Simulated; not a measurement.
# Where Pb_Li puts its levels in the gap of LiF (Fm-3m)

Wanted: the transition levels of a substitutional impurity in LiF (Fm-3m), from a cell of 54 host atoms with 1 Li taken out and 1 Pb put in.

Program: an electronic-structure code. Level of theory: place-levels on PBEsol runs: charge-transition levels and formation energies with image-charge correction and potential alignment at the atomic sites; PAW set soft_1. Results are calculated unless marked as measured.

## Step 1: Starting point

The cell holds 54 atoms: 26 Li, 27 F and 1 Pb. Its edges and angles: a = 8.499 Å, b = 8.499 Å, c = 8.499 Å, α = 60.0°, β = 60.0°, γ = 60.0°. It derives from LiF (space group Fm-3m). Nearest the centre at fractional (0.667, 0.667, 0.333): Pb51 at 0.00 Å, F32 at 2.00 Å, F34 at 2.00 Å, F28 at 2.00 Å, F44 at 2.00 Å, F46 at 2.00 Å, F50 at 2.00 Å, Li35 at 2.83 Å.

As a file:

```xyz
54
Lattice="0.0000 6.0099 6.0099 6.0099 0.0000 6.0099 6.0099 6.0099 0.0000" Properties=species:S:1:pos:R:3 pbc="T T T"
Li    0.0000    0.0000    0.0000
F     2.0033    2.0033    2.0033
Li    2.0033    2.0033    0.0000
F     4.0066    4.0066    2.0033
Li    4.0066    4.0066    0.0000
F     6.0099    6.0099    2.0033
Li    2.0033    0.0000    2.0033
F     4.0066    2.0033    4.0066
Li    4.0066    2.0033    2.0033
F     6.0099    4.0066    4.0066
Li    6.0099    4.0066    2.0033
F     8.0132    6.0099    4.0066
Li    4.0066    0.0000    4.0066
F     6.0099    2.0033    6.0099
Li    6.0099    2.0033    4.0066
F     8.0132    4.0066    6.0099
Li    8.0132    4.0066    4.0066
F    10.0165    6.0099    6.0099
Li    0.0000    2.0033    2.0033
F     2.0033    4.0066    4.0066
Li    2.0033    4.0066    2.0033
F     4.0066    6.0099    4.0066
Li    4.0066    6.0099    2.0033
F     6.0099    8.0132    4.0066
Li    2.0033    2.0033    4.0066
F     4.0066    4.0066    6.0099
Li    4.0066    4.0066    4.0066
F     6.0099    6.0099    6.0099
Li    6.0099    6.0099    4.0066
F     8.0132    8.0132    6.0099
Li    4.0066    2.0033    6.0099
F     6.0099    4.0066    8.0132
Li    6.0099    4.0066    6.0099
F     8.0132    6.0099    8.0132
Li    8.0132    6.0099    6.0099
F    10.0165    8.0132    8.0132
Li    0.0000    4.0066    4.0066
F     2.0033    6.0099    6.0099
Li    2.0033    6.0099    4.0066
F     4.0066    8.0132    6.0099
Li    4.0066    8.0132    4.0066
F     6.0099   10.0165    6.0099
Li    2.0033    4.0066    6.0099
F     4.0066    6.0099    8.0132
Li    4.0066    6.0099    6.0099
F     6.0099    8.0132    8.0132
Li    6.0099    8.0132    6.0099
F     8.0132   10.0165    8.0132
Li    4.0066    4.0066    8.0132
F     6.0099    6.0099   10.0165
Pb    6.0099    6.0099    8.0132
F     8.0132    8.0132   10.0165
Li    8.0132    8.0132    8.0132
F    10.0165   10.0165   10.0165
```

Known beforehand: the electronic dielectric constant, 2.09, and the static one, 9.46, from a response run on this crystal (DFPT, PBEsol) at that run's own cell.

The cell's shortest repeat is 8.5 Å.

## Step 2: What was run first

Levels follow from differences of total energies between charge states, each relaxed by itself.

Each atom starts 0.05 Å or so off its site in a random direction: a symmetric start keeps its symmetry, and would miss off-centre moves and Jahn–Teller distortions. Forces are taken at one point at (¼, ¼, ¼). The cell holds 1 electron more than the neutral one, with a uniform background that keeps it neutral on the whole.

The sampling was tested on the host first: at the k-points planned (1x1x1 shifted 0.25 0.25 0.25) its energy lies 0.006 eV an atom from the dense-mesh value, under the bound of 0.02 eV set for this test; that bounds the host's error, not the defect's.

One state's input; the others differ in charge, spin, start and seed, and in occupations where the table says so.

Input file qm1.relax/input.yaml:

```yaml
crystal:
  lattice:
    - [0.0, 2.00329385, 2.00329385]
    - [2.00329385, 0.0, 2.00329385]
    - [2.00329385, 2.00329385, 0.0]
  atoms:
    - { symbol: Li, position: [0.0, 0.0, 0.0] }
    - { symbol: F, position: [0.5, 0.5, 0.5] }
  supercell: [3, 3, 3]
  defects: [{ substitution: { at: 50, symbol: Pb } }]
total_charge: -1
basis:
  ecutwfc: 420
  xc_grid: 2
hamiltonian:
  xc: pbesol
  pseudopotentials: { kind: paw, paw: { folder: soft_1 }, xc_functional: pbe }
kpoints:
  mp_grid: { grid: [1, 1, 1], shift: [0.25, 0.25, 0.25] }
scf:
  occupations: { method: fixed }
  max_iter: 60
output:
  forces: true
  charged_corrections: { epsilon: 2.09, static_epsilon: 9.46 }
relax:
  f_tol: 0.02
  max_steps: 80
  random_displacement: { amplitude: 0.05, seed: 3822 }
checkpoint:
  write: "../qm1.relax.run"
  compress: false
  write_wavefunctions: true
  write_every: 100000
```

Command:

```
> dft run input.yaml --threads 4 --pin off --max-ram 7536MiB --backend cpu --events-out ev --progress --plain --runs-dir out
```

The relaxed structure is kept and the sampling changed to a 2×2×2 shifted mesh.

The run of this state that the levels use, under PBEsol:

Input file qm1.point/input.yaml:

```yaml
crystal:
  checkpoint: "../qm1.relax.run"
  host: checkpoint
total_charge: -1
basis:
  ecutwfc: 420
  xc_grid: 2
hamiltonian:
  xc: pbesol
  pseudopotentials: { kind: paw, paw: { folder: soft_1 }, xc_functional: pbe }
kpoints:
  mp_grid: { grid: [2, 2, 2], shift: [0.5, 0.5, 0.5] }
scf:
  occupations: { method: fermi_dirac, width: 0.01 }
  max_iter: 60
output:
  forces: true
  eigenvalues: true
  charged_corrections:
    epsilon: 2.09
    static_epsilon: 9.46
    defect_position: [0.666667, 0.666667, 0.333333]
  eigenstates: { localisation: true }
  populations: true
  band_densities: [{ bands: [v1, v1] }, { bands: [c1, c1] }]
  write_density: true
  write_potential: true
  volumetric_format: npy
checkpoint:
  read: "../qm1.relax.run"
  write: "../qm1.point.run"
  compress: false
  write_wavefunctions: false
  write_every: 100000
```

Relaxations under PBEsol at one point at (¼, ¼, ¼); times on 4 threads of Arm Neoverse V1, shared host:

```tsv
charge	moment (μB)	occupations	outcome	steps	largest displacement against the far atoms (Å)	time
−1	0	fixed	converged	16	0.57	55 s
0	1	fixed	converged	11	0.41	83 s
+1	0	fixed	converged	5	0.28	20 s
```

Single points under PBEsol at a 2×2×2 shifted mesh; times on 4 threads of Arm Neoverse V1, shared host:

```tsv
charge	moment (μB)	occupations	outcome	time
−1	0	fermi-dirac	converged	28 s
0	1	fermi-dirac	converged	61 s
+1	0	fermi-dirac	converged	27 s
```

Distances (Å) from Pb51 to the nearest atoms after relaxation with PBEsol:

```tsv
charge	moment (μB)	1.	2.	3.	4.	5.	6.
−1	0	F 2.29	F 2.29	F 2.29	F 2.57	F 2.58	F 2.58
0	1	F 2.34	F 2.34	F 2.34	F 2.35	F 2.36	F 2.36
+1	0	F 2.28	F 2.28	F 2.28	F 2.28	F 2.28	F 2.28
```

## Step 3: place-levels, PBEsol

A charged cell interacts with its images and the background, and its potential has another zero than the host's. place-levels removes the first by a point-charge model, screened by the static dielectric constant since the ions have relaxed around the charge, and the second by comparing potentials at atoms far from the defect.

The host is a run of the defect-free crystal in the same cutoffs, grids and k-points, so that basis and sampling errors cancel in part in the differences. The host is run in a cell of 2 atoms on a matching mesh. Its band edges are searched through the zone by a band path, so the gap is smaller than, or equal to, that on the mesh. Chemical potentials are energies per atom of Li (bcc) and Pb (fcc), run with the same functional and cutoff.

Input file levels.point.yaml:

```yaml
host:
  run: host.point.run
states: [qm1.point.run, q0_M1.point.run, qp1.point.run]
geometry_from:
  qm1.point.run: qm1.relax.run
  q0_M1.point.run: q0_M1.relax.run
  qp1.point.run: qp1.relax.run
chemical_potentials:
  Li:
    energy: -202.997011
    dataset: <sha256 of the dataset>
  Pb:
    energy: -11757.162687
    dataset: "<sha256 of the dataset>"
epsilon: 2.09
static_epsilon: 9.46
vertical:
  - { from: qm1.point.run, to: qm1.point_neutral.run }
  - { from: qp1.point.run, to: qp1.point_neutral.run }
```

Command:

```
> dft place-levels levels.point.yaml -- --threads 4 --pin off --max-ram 7536MiB
```

Numbers of over 12 decimals in the logs are rounded to 6 here.

The program printed:

```text
[... repeated set-up lines and file paths are left out, and long positions are rounded to six places ...]
(+1/0) 6.942 eV above the valence edge, 2.115 eV under the conduction edge
(0/-1) 7.563 eV above the valence edge, 1.494 eV under the conduction edge
formation energy of charge +1: +1.920 eV with the Fermi level at the valence edge
formation energy of charge 0: +8.862 eV with the Fermi level at the valence edge
formation energy of charge -1: +16.425 eV with the Fermi level at the valence edge
vertical -1 to 0: no energy, since no alignment is typed
  the change from vertical[0].from (qm1.point.run) to vertical[0].to (qm1.point_neutral.run): by its potential at epsilon 2.09 it stands at 0.642 0.640 0.310, with an rms radius of about 1.6 Å (0.9 0.9 0.9 Å across the planes of the cell's vectors); [...]
vertical +1 to 0: no energy, since no alignment is typed
  the change from vertical[1].from (qp1.point.run) to vertical[1].to (qp1.point_neutral.run): by its potential at epsilon 2.09 it stands at 0.667 0.667 0.333, with an rms radius of about 2.1 Å (1.2 1.2 1.2 Å across the planes of the cell's vectors); [...]
  edges by pbesol, gap 9.057 eV; the host is sampled to repeats of 17.00 Å
  the defect's cells are sampled to repeats of 17.00 Å, like sampling
  charge +1: -38730.3967 eV with its correction of +1.102 eV, at epsilon 9.46, aligned at sites: +0.8120 eV, mean over 21 atomic sites at or beyond 4.25 Å from the defect at [0.6667, 0.6667, 0.3333], with -0.000000 for the charge's moments and without [...]
  charge 0: +0.000 eV for its dipole among its images, +0.000 omitted
  charge -1: -38713.8981 eV with its correction of -0.465 eV, at epsilon 9.46, aligned at sites: +0.7558 eV, mean over 21 atomic sites at or beyond 4.25 Å from the defect at [0.6667, 0.6667, 0.3333], with +0.000000 for the charge's moments and without [...]
  of states[2] (qp1.point.run): it parts from the run at its places by a charge that spreads by about 1.2 Å along one vector (1.2 Å or more is wide), by its potential at epsilon 2.09, taken for that of held ions (one typed too small widens it), where the cell [...]
  of states[1] (q0_M1.point.run): its alignment with the host at atomic sites is doubtful: the cell is too small to show whether the defect's potential has decayed: take a larger one
  of states[0] (qm1.point.run): its alignment with the host at atomic sites is doubtful: the cell is too small to show whether the defect's potential has decayed: take a larger one
  of vertical[1].from (qp1.point.run): it parts from the run at its places by a charge that spreads by about 1.2 Å along one vector (1.2 Å or more is wide), by its potential at epsilon 2.09, taken for that of held ions (one typed too small widens it), where [...]
```

Wall time 0.31 s (4 threads of Arm Neoverse V1, shared host).

Levels between the charges placed, in eV above the valence top:

```tsv
	gap (eV)	(+1/0)	(0/−1)
PBEsol	9.06	6.94	7.56
```

Corrections by state:

```tsv
charge	moment (μB)	image terms and alignment (eV)	band filling (eV)	ε used	over the lowest of its charge, as the program ranks them, band filling apart (eV)
+1	0.0	1.102	-	9.46	0.000
0	1.0	0.000	-	-	0.000
−1	0.0	-0.465	-	9.46	0.000
```

The charged structures listed were also run neutral, and place-levels reads from each pair, by the potential or the spins, how wide the charge is by which they differ; that can be the carrier of either run.

```tsv
charge	rms radius (Å)	spread where it is widest against the cell (Å)	wide from (Å)	reading
+1	2.1	1.21	1.20	wide
−1	1.6	0.93	1.20	narrow
```

The neutral runs of these pairs need not share the spin of the lowest neutral state, and very wide values only mean spread over the cell.

From the program's caveats on the states, each cut to its opening words:

- charge +1: it parts from the run at its places by a charge that spreads by about 1.2 Å along one vector (1.2 Å or more is wide), by its potential at epsilon 2.09, taken [...]
- charge +1, 0 (1 μB), −1: its alignment with the host at atomic sites is doubtful: the cell is too small to show whether the defect's potential has decayed: take a larger one

Chemical potentials of the elements' reference phases, run alike. Formation energy by charge state (elemental references; gap 9.06 eV):

```tsv
charge	at valence top (eV)	at conduction bottom (eV)	correction included (eV)
+1	1.92	10.98	1.10
0	8.86	8.86	0.00
−1	16.43	7.37	-0.47
```

(Fermi level (eV), lowest formation energy (eV)): (0.00, 1.92), (0.82, 2.74), (1.65, 3.57), (2.47, 4.39), (3.29, 5.21), (4.11, 6.03), (4.94, 6.86), (5.77, 7.69), (6.59, 8.51), (7.41, 8.86), (8.23, 8.19), (9.06, 7.37)

## Step 4: The same at the relaxations' own k-points

The relaxations' own energies give the levels at their sampling, for comparison.

Input file levels.relax_mesh.yaml:

```yaml
host:
  run: host.relax.run
states: [qm1.relax.run, q0_M1.relax.run, qp1.relax.run]
chemical_potentials:
  Li:
    energy: -202.997011
    dataset: <sha256 of the dataset>
  Pb:
    energy: -11757.162687
    dataset: "<sha256 of the dataset>"
```

Command:

```
> dft place-levels levels.relax_mesh.yaml -- --threads 4 --pin off --max-ram 7536MiB
```

The program printed:

```text
(+1/0) 6.856 eV above the valence edge, 2.193 eV under the conduction edge
(0/-1) 7.487 eV above the valence edge, 1.562 eV under the conduction edge
formation energy of charge +1: +1.907 eV with the Fermi level at the valence edge
formation energy of charge 0: +8.763 eV with the Fermi level at the valence edge
formation energy of charge -1: +16.250 eV with the Fermi level at the valence edge
  edges by pbesol, gap 9.049 eV; the host is sampled to repeats of 8.50 Å
[... the lines on each state left out ...]
```

Elapsed: 0.11 s, on 4 threads.

Levels between neighbouring charges, in eV above the valence top:

```tsv
	gap (eV)	(+1/0)	(0/−1)
one point at (¼, ¼, ¼)	9.05	6.86	7.49
a 2×2×2 shifted mesh	9.06	6.94	7.56
```

Going from one point at (¼, ¼, ¼) to a 2×2×2 shifted mesh moves the levels that carry no band-filling term by up to 0.09 eV and formation energies against the elements by up to 0.18 eV.

## Step 5: Outcome

```json
{
 "gap of the host": "9.06 eV (PBEsol)",
 "level (plus 1/0)": "6.94 eV above the valence top",
 "level (0/minus 1)": "7.56 eV above the valence top",
 "lowest of the charges placed, just above the valence top (0.02 eV)": "+1",
 "lowest of the charges placed, just below the conduction bottom (0.02 eV)": "−1",
 "lowest formation energy at mid-gap of the charges run, elemental references": "6.45 eV"
}
```

What this shows: Of the charges placed (−1, 0 and +1), the lowest changes at 6.94 eV (+1/0) and 7.56 eV (0/−1) above the valence top, in a gap of 9.06 eV. Charges above +1 and below −1 were not placed, so these runs say nothing of levels that involve them. States placed: +1 at 0 μB; 0 at 1 μB; −1 at 0 μB. Other spin states or structures, where not listed, weren't placed. Pb is taken at its element; compounds, which aren't counted here, bound the chemical potentials and would shift these formation energies. Going from one point at (¼, ¼, ¼) to a 2×2×2 shifted mesh moves the levels that carry no band-filling term by up to 0.09 eV and formation energies against the elements by up to 0.18 eV. The program doubts the alignment of potentials for at least one state, a sign that the cell is small. Keep in mind: the images are only 8.5 Å apart; PBEsol makes the gap too small and tends to spread out bound carriers; where a gas molecule sets a chemical potential or the host's formation energy, its binding is uncorrected; spin–orbit coupling, which can matter with heavy atoms, is left out.

[Logs are printed without paths, hosts, clocks, repeated set-up lines and the standing remarks that a program may print on its own settings, such as how far it seeks lower states.]

[Hosts, paths, dates, database ids (printed as entryN), source tags and the programs' standing remarks are cut or masked in the printed files.]

[Where a table of states has a column of steps, it counts the stored structures, which are thinned; the runs took as many ionic steps or more.]

[A defect's name tells the site on which it was built; relaxed atoms can leave that site.]

[For some hosts the program warned that the k-mesh of the response run may be too coarse for force constants and the static dielectric constant; such warnings are not shown here.]
